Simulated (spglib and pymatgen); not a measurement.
An unreduced description of a crystal follows.

```cif
data_PPd5Zn
_chemical_formula_sum 'P1 Pd5 Zn1'
_space_group_name_H-M_alt 'P 1'
_space_group_IT_number 1
_cell_length_a 6.82870
_cell_length_b 7.85959
_cell_length_c 3.89126
_cell_angle_alpha 90.000
_cell_angle_beta 90.000
_cell_angle_gamma 150.324
loop_
_space_group_symop_operation_xyz
  'x, y, z'
loop_
_atom_site_label
_atom_site_type_symbol
_atom_site_fract_x
_atom_site_fract_y
_atom_site_fract_z
_atom_site_occupancy
P1 P 0.12256 0.56499 0.17795 1
Pd1 Pd 0.83011 0.06499 0.17795 1
Pd2 Pd 0.33011 0.56499 0.67795 1
Pd3 Pd 0.41501 0.06499 0.17795 1
Pd4 Pd 0.62256 0.56499 0.17795 1
Pd5 Pd 0.91501 0.56499 0.67795 1
Zn1 Zn 0.12256 0.06499 0.67795 1
```

**Question.** Determine the space group and list the independent atoms.

**Answer.** Tetragonal, point group 4/mmm, Pearson symbol tP7; the primitive cell holds 7 atoms. Sites, in one of the equivalent choices of origin:

Space group P4/mmm (No. 123); a = b = 3.8913 Å, c = 6.8287 Å, α = β = γ = 90.00°

```tsv
atom	site	symmetry	x	y	z
Zn	1c	4/mmm	0.5000	0.5000	0.0000
P	1b	4/mmm	0.0000	0.0000	0.5000
Pd	4i	2mm.	0.0000	0.5000	0.2924
Pd	1a	4/mmm	0.0000	0.0000	0.0000
```

Coordinates from mp-1025258 of the Materials Project (computed, not measured). (spglib and pymatgen; tolerance 0.01 Å.)
